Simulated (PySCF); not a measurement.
Precursor series Sc F-NH2. Isolated molecules, 0 K electronic values unless said otherwise. One relaxed conformer stands for each flexible species; it need not be the lowest.

The HOMO from two functionals at the same geometries (BP86-D3(BJ)/def2-SVP), both in PySCF: PBE-D3(BJ)/def2-TZVP and TPSSh-D3(BJ)/def2-TZVP. 

| species | PBE-D3(BJ)/def2-TZVP (eV) |
|---|---|
| 0 of 3 F replaced by NH2 ([Sc(F)3]) | -9.18 |
| 1 of 3 F replaced by NH2 ([Sc(F)2(NH2)]) | -6.17 |
| 2 of 3 F replaced by NH2 ([Sc(F)(NH2)2]) | -5.63 |
| 3 of 3 F replaced by NH2 ([Sc(NH2)3]) | -5.19 |

What does TPSSh-D3(BJ)/def2-TZVP give for each?


- 0 of 3 F replaced by NH2 ([Sc(F)3]): -10.08
- 1 of 3 F replaced by NH2 ([Sc(F)2(NH2)]): -6.75
- 2 of 3 F replaced by NH2 ([Sc(F)(NH2)2]): -6.21
- 3 of 3 F replaced by NH2 ([Sc(NH2)3]): -5.77
Over these rows, drawn at random from the members with no instability flagged (it was tested for open shells, ions and some series alone), PBE minus TPSSh-D3(BJ): mean +0.66 eV, from +0.58 eV to +0.90 eV.
